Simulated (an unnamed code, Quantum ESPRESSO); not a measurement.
# Nb(100) under a row of overlayers, part 2 of 7

Which overlayers raise and which lower the work function of Nb(100), and does electronegativity predict it?

Quantum ESPRESSO 7.5; plane-wave DFT, LDA, GBRV ultrasoft pseudopotentials; geometry by the unnamed code with PAW datasets.

So far. Step 2 (Geometry from the unnamed code, clean face): The relaxation lowers the energy by 27 meV an atom. Held were the atoms numbered 1, 2 and 3; the forces quoted are those on the free ones.

### Step 3. Self-consistent run, clean face

The effective screening medium with bc1 puts vacuum on both sides and removes the images along the normal. The slab must sit about z = 0, symmetry is kept, and the .esm1 file holds the planar potential.

Level of this step: plane-wave DFT, LDA, GBRV ultrasoft pseudopotentials (Quantum ESPRESSO 7.5).

Input file clean.esm.in:

```
&control
  prefix = 'clean.esm'
  outdir = './out'
  pseudo_dir = './pseudo'
  calculation = 'scf'
  tprnfor = .true.
/
&system
  ibrav = 0
  nat = 5
  ntyp = 1
  ecutwfc = 40
  ecutrho = 200
  occupations = 'smearing'
  smearing = 'mv'
  degauss = 0.02
  assume_isolated = 'esm'
  esm_bc = 'bc1'
/
&electrons
  conv_thr = 1e-07
  mixing_beta = 0.4
  electron_maxstep = 120
  mixing_mode = 'local-TF'
/
ATOMIC_SPECIES
  Nb  92.9064  nb_lda_v1.uspp.F.UPF
CELL_PARAMETERS angstrom
  3.30000000000000 0.00000000000000 0.00000000000000
  0.00000000000000 3.30000000000000 0.00000000000000
  0.00000000000000 0.00000000000000 22.60000000000000
ATOMIC_POSITIONS crystal
  Nb  0.000000000000 0.000000000000 -0.142352850222
  Nb  0.500000000000 0.500000000000 -0.069344000722
  Nb  0.000000000000 0.000000000000 0.003664848878
  Nb  0.500000000000 0.500000000000 0.078653560424
  Nb  -0.000000000000 0.000000000000 0.142352850222
K_POINTS automatic
  8 8 1 0 0 0
```

Started as:

```bash
$ OMP_NUM_THREADS=1 mpirun -n 4 pw.x -nk 4 -in clean.esm.in > clean.esm.out
```

The program printed:

```text
Program PWSCF v.7.5 starts
[citation notice left out]

     Parallel version (MPI & OpenMP), running on       4 processor cores
     Number of MPI processes:                 4
     Threads/MPI process:                     1

     MPI processes distributed on     1 nodes
[...]
Current dimensions of program PWSCF are:
     Max number of different atomic species (ntypx) = 10
     Max number of k-points (npk) =  40000
     Max angular momentum in pseudopotentials (lmaxx) =  4
     Message from routine setup:
     using ibrav=0 with symmetry is DISCOURAGED, use correct ibrav instead

     K-points division:     npool     =       4
     Subspace diagonalization in iterative solution of the eigenvalue problem:
     a serial algorithm will be used

     G-vector sticks info
     --------------------
     sticks:   dense  smooth     PW     G-vecs:    dense   smooth      PW
     Sum         621     497    145                79157    56843    9671

     Using Slab Decomposition

     bravais-lattice index     =            0
     lattice parameter (alat)  =       6.2361  a.u.
     unit-cell volume          =    1660.8596 (a.u.)^3
     number of atoms/cell      =            5
     number of atomic types    =            1
     number of electrons       =        65.00
     number of Kohn-Sham states=           40
     kinetic-energy cutoff     =      40.0000  Ry
     charge density cutoff     =     200.0000  Ry
     scf convergence threshold =      1.0E-07
     mixing beta               =       0.4000
     number of iterations used =            8  local-TF  mixing
     Exchange-correlation= SLA  PZ   NOGX NOGC
                           (   1   1   0   0   0   0   0)

     Effective Screening Medium Method
     =================================
     Boundary Conditions: Vacuum-Slab-Vacuum
     total charge in unit cell        =   0.0000
     grid points for fit at edges     =        4

     celldm(1)=   6.236096  celldm(2)=   0.000000  celldm(3)=   0.000000
     celldm(4)=   0.000000  celldm(5)=   0.000000  celldm(6)=   0.000000

     crystal axes: (cart. coord. in units of alat)
               a(1) = (   1.000000   0.000000   0.000000 )
               a(2) = (   0.000000   1.000000   0.000000 )
               a(3) = (   0.000000   0.000000   6.848485 )

     reciprocal axes: (cart. coord. in units 2 pi/alat)
               b(1) = (  1.000000  0.000000  0.000000 )
               b(2) = (  0.000000  1.000000  0.000000 )
               b(3) = (  0.000000  0.000000  0.146018 )

     PseudoPot. # 1 for Nb read from file:
     ./pseudo/nb_lda_v1.uspp.F.UPF
     Pseudo is Ultrasoft + core correction, Zval = 13.0
     Generated by new atomic code, or converted to UPF format
     Using radial grid of  887 points,  6 beta functions with:
                l(1) =   0
                l(2) =   0
                l(3) =   1
                l(4) =   1
                l(5) =   2
                l(6) =   2
     Q(r) pseudized with  6 coefficients,  rinner =    1.000   1.000   1.000
                                                       1.000   1.000

     atomic species   valence    mass     pseudopotential
     Nb               13.00    92.90640     Nb( 1.00)

      8 Sym. Ops. (no inversion) found

   Cartesian axes

     site n.     atom                  positions (alat units)
         1        Nb     tau(   1) = (   0.0000000   0.0000000  -0.9749013  )
         2        Nb     tau(   2) = (   0.5000000   0.5000000  -0.4749013  )
         3        Nb     tau(   3) = (   0.0000000   0.0000000   0.0250987  )
         4        Nb     tau(   4) = (   0.5000000   0.5000000   0.5386577  )
         5        Nb     tau(   5) = (   0.0000000   0.0000000   0.9749013  )

     number of k points=    15  Marzari-Vanderbilt smearing, width (Ry)=  0.0200
                       cart. coord. in units 2pi/alat
        k(    1) = (   0.0000000   0.0000000   0.0000000), wk =   0.0312500
        k(    2) = (   0.0000000   0.1250000   0.0000000), wk =   0.1250000
        k(    3) = (   0.0000000   0.2500000   0.0000000), wk =   0.1250000
        k(    4) = (   0.0000000   0.3750000   0.0000000), wk =   0.1250000
        k(    5) = (   0.0000000  -0.5000000   0.0000000), wk =   0.0625000
        k(    6) = (   0.1250000   0.1250000   0.0000000), wk =   0.1250000
        k(    7) = (   0.1250000   0.2500000   0.0000000), wk =   0.2500000
        k(    8) = (   0.1250000   0.3750000   0.0000000), wk =   0.2500000
        k(    9) = (   0.1250000  -0.5000000   0.0000000), wk =   0.1250000
        k(   10) = (   0.2500000   0.2500000   0.0000000), wk =   0.1250000
[...]
k(   15) = (  -0.5000000  -0.5000000   0.0000000), wk =   0.0312500

     Dense  grid:    79157 G-vectors     FFT dimensions: (  30,  30, 200)

     Smooth grid:    56843 G-vectors     FFT dimensions: (  25,  25, 180)

     Initial potential from superposition of free atoms

     starting charge      64.9892, renormalised to      65.0000

     negative rho (up, down):  4.306E-03 0.000E+00
     Starting wfcs are   65 randomized atomic wfcs

     Self-consistent Calculation

     iteration #  1     ecut=    40.00 Ry     beta= 0.40
     Davidson diagonalization with overlap
     ethr =  1.00E-02,  avg # of iterations =  1.4

     negative rho (up, down):  1.745E-03 0.000E+00

     total energy              =    -590.17401232 Ry
     estimated scf accuracy    <       4.03312000 Ry

     iteration #  2     ecut=    40.00 Ry     beta= 0.40
[...]
negative rho (up, down):  1.998E-04 0.000E+00

[...]
total energy              =    -589.85540072 Ry
     estimated scf accuracy    <       1.95386303 Ry

     iteration #  3     ecut=    40.00 Ry     beta= 0.40
[...]
negative rho (up, down):  4.295E-04 0.000E+00

[...]
total energy              =    -589.91901047 Ry
     estimated scf accuracy    <       1.28016702 Ry

     iteration #  4     ecut=    40.00 Ry     beta= 0.40
[...]
negative rho (up, down):  1.252E-04 0.000E+00

[...]
total energy              =    -590.26645153 Ry
     estimated scf accuracy    <       1.86166752 Ry

     iteration #  5     ecut=    40.00 Ry     beta= 0.40
[...]
iteration #  9     ecut=    40.00 Ry     beta= 0.40
[...]
negative rho (up, down):  5.957E-05 0.000E+00

[...]
total energy              =    -590.10443234 Ry
     estimated scf accuracy    <       0.21405723 Ry

     iteration # 10     ecut=    40.00 Ry     beta= 0.40
[...]
negative rho (up, down):  4.128E-05 0.000E+00

[...]
total energy              =    -590.15160296 Ry
     estimated scf accuracy    <       0.08109646 Ry

     iteration # 11     ecut=    40.00 Ry     beta= 0.40
[...]
negative rho (up, down):  3.891E-05 0.000E+00

[...]
total energy              =    -590.18487328 Ry
     estimated scf accuracy    <       0.19647105 Ry

     iteration # 12     ecut=    40.00 Ry     beta= 0.40
[...]
negative rho (up, down):  3.747E-05 0.000E+00

[...]
total energy              =    -590.19460675 Ry
     estimated scf accuracy    <       0.22608013 Ry

[... 28 further iterations ...]
     iteration # 41     ecut=    40.00 Ry     beta= 0.40
[...]
negative rho (up, down):  4.163E-03 0.000E+00

[...]
total energy              =    -590.16565287 Ry
     estimated scf accuracy    <       0.00000457 Ry

     iteration # 42     ecut=    40.00 Ry     beta= 0.40
[...]
negative rho (up, down):  4.114E-03 0.000E+00

[...]
total energy              =    -590.16565981 Ry
     estimated scf accuracy    <       0.00000323 Ry

     iteration # 43     ecut=    40.00 Ry     beta= 0.40
[...]
negative rho (up, down):  4.142E-03 0.000E+00

[...]
total energy              =    -590.16563234 Ry
     estimated scf accuracy    <       0.00000211 Ry

     iteration # 44     ecut=    40.00 Ry     beta= 0.40
[...]
negative rho (up, down):  4.319E-03 0.000E+00

[...]
total energy              =    -590.16554463 Ry
     estimated scf accuracy    <       0.00000173 Ry

     iteration # 45     ecut=    40.00 Ry     beta= 0.40
[...]
negative rho (up, down):  4.389E-03 0.000E+00

[...]
total energy              =    -590.16547316 Ry
     estimated scf accuracy    <       0.00000452 Ry

     iteration # 46     ecut=    40.00 Ry     beta= 0.40
[...]
negative rho (up, down):  4.441E-03 0.000E+00

[...]
total energy              =    -590.16541446 Ry
     estimated scf accuracy    <       0.00000099 Ry

     iteration # 47     ecut=    40.00 Ry     beta= 0.40
[...]
c_bands:  1 eigenvalues not converged
[...]
negative rho (up, down):  4.446E-03 0.000E+00

[...]
total energy              =    -590.16542253 Ry
     estimated scf accuracy    <       0.00000203 Ry

     iteration # 48     ecut=    40.00 Ry     beta= 0.40
[...]
negative rho (up, down):  4.450E-03 0.000E+00

[...]
total energy              =    -590.16542688 Ry
     estimated scf accuracy    <       0.00000046 Ry

     iteration # 49     ecut=    40.00 Ry     beta= 0.40
[...]
negative rho (up, down):  4.443E-03 0.000E+00

[...]
total energy              =    -590.16542013 Ry
     estimated scf accuracy    <       0.00000167 Ry

     iteration # 50     ecut=    40.00 Ry     beta= 0.40
[...]
negative rho (up, down):  4.438E-03 0.000E+00

[...]
End of self-consistent calculation

          k = 0.0000 0.0000 0.0000 (  7077 PWs)   bands (ev):

   -58.7996 -58.6280 -58.2102 -58.0043 -57.8537 -34.9985 -34.8747 -34.8287
   -34.8287 -34.7587 -34.7587 -34.5440 -34.3291 -34.3291 -34.1941 -33.9230
   -33.9230 -33.8078 -33.6801 -33.6801  -9.4513  -8.1963  -7.6282  -7.3354
    -6.8407  -6.8400  -6.4568  -5.2290  -3.8342  -3.7473  -3.7344  -3.7344
    -3.6787  -3.5261  -3.5256  -3.1079  -3.0347  -3.0347  -3.0100  -1.6775

          k = 0.0000 0.1250 0.0000 (  7079 PWs)   bands (ev):

   -58.7946 -58.6194 -58.1994 -58.0073 -57.8616 -35.0099 -34.9175 -34.8797
   -34.8132 -34.8097 -34.7332 -34.4955 -34.4340 -34.3154 -34.0979 -33.9880
   -33.9359 -33.7628 -33.7095 -33.7072  -9.1504  -7.9742  -7.4160  -7.1273
    -6.7891  -6.7559  -6.2635  -5.1820  -4.2564  -4.2293  -4.0746  -3.9100
    -3.7309  -3.5676  -3.4231  -3.2914  -3.0033  -2.3617  -2.3078  -2.2211

          k = 0.0000 0.2500 0.0000 (  7105 PWs)   bands (ev):

   -58.7827 -58.5986 -58.1688 -58.0174 -57.8823 -35.0548 -35.0238 -34.9720
   -34.9027 -34.7766 -34.6651 -34.5337 -34.4666 -34.2729 -34.0452 -34.0188
   -33.9713 -33.7914 -33.7696 -33.7058  -8.3578  -7.5318  -7.0302  -6.9265
    -6.7773  -6.4587  -5.4383  -4.9188  -4.7095  -4.6582  -4.5282  -4.0961
    -4.0736  -3.7605  -3.5802  -2.7070  -2.4818  -2.3677  -2.1697  -1.9545

          k = 0.0000 0.3750 0.0000 (  7128 PWs)   bands (ev):

   -58.7707 -58.5772 -58.1251 -58.0385 -57.9058 -35.1347 -35.1015 -35.0386
   -35.0011 -34.7402 -34.6036 -34.5866 -34.4732 -34.1979 -34.0582 -34.0201
   -34.0005 -33.9027 -33.7570 -33.7091  -7.5708  -7.4683  -7.0367  -6.6985
    -6.4608  -5.7341  -5.3557  -5.1999  -4.6863  -4.4642  -4.4296  -4.3437
    -4.2000  -3.3387  -3.2761  -2.8938  -2.3258  -2.2114  -1.9859  -1.9546

          k = 0.0000-0.5000 0.0000 (  7120 PWs)   bands (ev):

   -58.7657 -58.5682 -58.0869 -58.0665 -57.9163 -35.1596 -35.1474 -35.0519
   -35.0468 -34.7250 -34.6386 -34.5504 -34.4745 -34.1084 -34.0839 -34.0743
   -33.9780 -33.9675 -33.7494 -33.7144  -7.5611  -7.4676  -6.8499  -6.5541
    -6.1388  -5.4884  -5.4001  -5.2203  -4.9967  -4.5089  -4.4111  -4.3341
    -4.0501  -3.3633  -3.1228  -2.8051  -2.1384  -1.8294  -1.7986  -1.6595

          k = 0.1250 0.1250 0.0000 (  7117 PWs)   bands (ev):

   -58.7900 -58.6117 -58.1890 -58.0099 -57.8682 -35.0142 -34.9303 -34.8741
   -34.8630 -34.8122 -34.7824 -34.4745 -34.4189 -34.3723 -34.0607 -34.0011
   -33.9433 -33.7918 -33.7362 -33.6869  -8.8626  -7.7289  -7.1509  -6.9719
    -6.6308  -6.4984  -6.2488  -5.2935  -4.7221  -4.3601  -4.3228  -3.9807
    -3.7261  -3.6511  -3.4437  -3.4263  -3.0311  -2.3730  -2.2592  -1.9524

[...]
the Fermi energy is    -3.9238 ev

!    total energy              =    -590.16541755 Ry
     estimated scf accuracy    <       0.00000008 Ry
     smearing contrib. (-TS)   =       0.00137488 Ry
     internal energy E=F+TS    =    -590.16679243 Ry

     The total energy is F=E-TS. E is the sum of the following terms:
     one-electron contribution =    6850.99720041 Ry
     hartree contribution      =   -3443.67294417 Ry
     xc contribution           =     -91.22117045 Ry
     ewald contribution        =   -3906.26987822 Ry

     convergence has been achieved in  50 iterations

     negative rho (up, down):  4.438E-03 0.000E+00

     Forces acting on atoms (cartesian axes, Ry/au):

     atom    1 type  1   force =     0.00000000    0.00000000    0.07594508
     atom    2 type  1   force =     0.00000000    0.00000000   -0.04963999
     atom    3 type  1   force =     0.00000000    0.00000000    0.00010350
     atom    4 type  1   force =     0.00000000    0.00000000    0.00388224
     atom    5 type  1   force =     0.00000000    0.00000000   -0.03010657

     Total force =     0.095673     Total SCF correction =     0.000770

[...]
=------------------------------------------------------------------------------=
   JOB DONE.
=------------------------------------------------------------------------------=
[...]
```

Hardware: 4 MPI ranks of Arm Neoverse V2, shared host.

Read from the output:

* free energy: -8029.6096 eV
* Fermi energy: -3.924 eV
* vacuum line at the lower end of the cell, over the Fermi level: 3.988 eV
* vacuum line at the upper end of the cell, over the Fermi level: 3.860 eV

The potential energy, planar mean oscillates, so the rows of the table below give means over windows of 1.59 Å about each position, cut where the curve ends. Its maxima inside the range that stand out by 2 % of the span (Å: eV): -2.4: -6.23, -0.8: -6.48, 0.9: -5.69, 2.5: -10.2. Its minima: -3.2: -21.2, -1.6: -21.0, 0.1: -21.1, 1.8: -21.2, 3.2: -21.5.

Electrostatic potential energy of an electron; zero at the Fermi level. Potential energy, planar mean against z; means over each step:

| z (Å) | potential energy, planar mean (eV) |
| --- | --- |
| -10.51 | 3.99 |
| -8.92 | 3.99 |
| -7.33 | 3.98 |
| -5.74 | 3.71 |
| -4.15 | -4.19 |
| -2.56 | -13.4 |
| -0.97 | -13.5 |
| 0.62 | -13.0 |
| 2.21 | -15.9 |
| 3.80 | -9.14 |
| 5.39 | 3.33 |
| 6.98 | 3.84 |
| 8.57 | 3.86 |
| 10.16 | 3.86 |

The vacuum levels are read from the outermost 0.7 Å of the cell on either side.

The run needed 50 iterations to bring the estimated error under 1e-07 Ry; the largest force on any atom, held or free, is 1.95 eV/Å.

Inside the slab this potential holds the local part of the pseudopotentials, which can be repulsive at the nuclei; only its value in the vacuum has a meaning of its own.

(Continued in part 3 of 7.)

[Logs are printed without paths, hosts, clocks, repeated set-up lines and the standing remarks that a program may print on its own settings, such as how far it seeks lower states.]

[Hosts, paths, dates, database ids (printed as entryN), source tags and the programs' standing remarks are cut or masked in the printed files.]

[Maps of the electrostatic potential energy from the unnamed code leave out the sawtooth potential of an applied field or a dipole correction, so their vacuum need not be flat; planar profiles and work functions include it.]
